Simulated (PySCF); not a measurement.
Gas-phase reaction: AlCl₂NH₂ + AlH₂Cl + 2 Cl ⇌ AlHCl₂ + AlCl₃.NH₃

Method: PySCF energies (xtb for GFN2) plus ideal-gas RRHO corrections (1 bar). † marks an energy on the PBE0/def2-TZVP geometry and frequencies; other levels use their own. MP2 freezes the core. Open shells (unrestricted): Cl (multiplicity 2, electronic degeneracy 6); the rest are closed-shell singlets. GFN2 has no spin-polarisation term. Spin-orbit splitting is ignored; it lowers the true energy and changes the entropy of Cl. B3LYP is the form with VWN-RPA correlation. Adducts (AlCl₃.NH₃) have no counterpoise correction, and HF, PBE, BLYP, B3LYP and PBE0 lack dispersion. AlCl₂NH₂, AlH₂Cl, AlHCl₂: computed as isolated molecules; such fragments, hydroxides, amides, oligomers or adducts are transient or little studied in the gas. MP2 isn't extrapolated to the basis-set limit; its ΔH°(298 K) is -772.5 kJ in def2-SVP and -801.7 kJ in def2-TZVPP. The harmonic model lacks anharmonicity and excited electronic states, which grow with temperature; levels with a mode under 35 cm⁻¹ are left out. Soft modes under 120 cm⁻¹ make the harmonic entropy rough for AlCl₃.NH₃.

```json
[
 {"level": "B3LYP/def2-TZVP†", "ΔE electronic, kJ": "-758", "ΔH°(298 K), kJ": "-735", "ΔS°(298 K), J/K": "-252", "ΔG°(1800 K), kJ": "-276"},
 {"level": "GFN2-xTB", "ΔE electronic, kJ": "-710", "ΔH°(298 K), kJ": "-690", "ΔS°(298 K), J/K": "-243", "ΔG°(1800 K), kJ": "-252"},
 {"level": "M06-2X/def2-TZVP†", "ΔE electronic, kJ": "-814", "ΔH°(298 K), kJ": "-792", "ΔS°(298 K), J/K": "-252", "ΔG°(1800 K), kJ": "-333"},
 {"level": "MP2/def2-TZVPP†", "ΔE electronic, kJ": "-825", "ΔH°(298 K), kJ": "-802", "ΔS°(298 K), J/K": "-252", "ΔG°(1800 K), kJ": "-344"},
 {"level": "PBE/def2-TZVP†", "ΔE electronic, kJ": "-801", "ΔH°(298 K), kJ": "-778", "ΔS°(298 K), J/K": "-252", "ΔG°(1800 K), kJ": "-320"},
 {"level": "PBE0/def2-SVP†", "ΔE electronic, kJ": "-816", "ΔH°(298 K), kJ": "-793", "ΔS°(298 K), J/K": "-252", "ΔG°(1800 K), kJ": "-335"},
 {"level": "ωB97M-V/def2-TZVP†", "ΔE electronic, kJ": "-813", "ΔH°(298 K), kJ": "-790", "ΔS°(298 K), J/K": "-252", "ΔG°(1800 K), kJ": "-331"},
 {"level": "ωB97X-V/def2-TZVP†", "ΔE electronic, kJ": "-806", "ΔH°(298 K), kJ": "-783", "ΔS°(298 K), J/K": "-252", "ΔG°(1800 K), kJ": "-324"}
]
```
ΔH° is lowest at MP2/def2-TZVPP† and highest at GFN2-xTB. No reference value is set beside these.
